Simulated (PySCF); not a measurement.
Gas-phase reaction: 6 HOBr → 3 Br₂ + 2 HO₂ + 2 H₂O

Computed with PySCF and rigid-rotor harmonic-oscillator thermochemistry at 1 bar. † marks an energy on the PBE0/def2-TZVP geometry and frequencies; other levels use their own. 6-31G* has spherical d functions here. Open shells (unrestricted): HO₂ (multiplicity 2); the rest are closed-shell singlets. Br: all electrons, no relativistic terms.

| level | ΔH°(298 K), kJ |
|---|---|
| BLYP/def2-TZVP† | (withheld) |
| HF/6-31G* | (withheld) |
| HF/def2-TZVP† | -187 |
| PBE/def2-TZVP† | -7 |
| PBE0/def2-QZVP† | (withheld) |
| PBE0/def2-TZVP | -37 |
| LDA/def2-TZVP† | (withheld) |
| ωB97M-V/def2-TZVP† | -1 |

Q: Some entries are withheld; supply them.

A: 
- BLYP/def2-TZVP†, ΔH°(298 K), kJ: -4
- HF/6-31G*, ΔH°(298 K), kJ: -222
- PBE0/def2-QZVP†, ΔH°(298 K), kJ: -37
- LDA/def2-TZVP†, ΔH°(298 K), kJ: 50
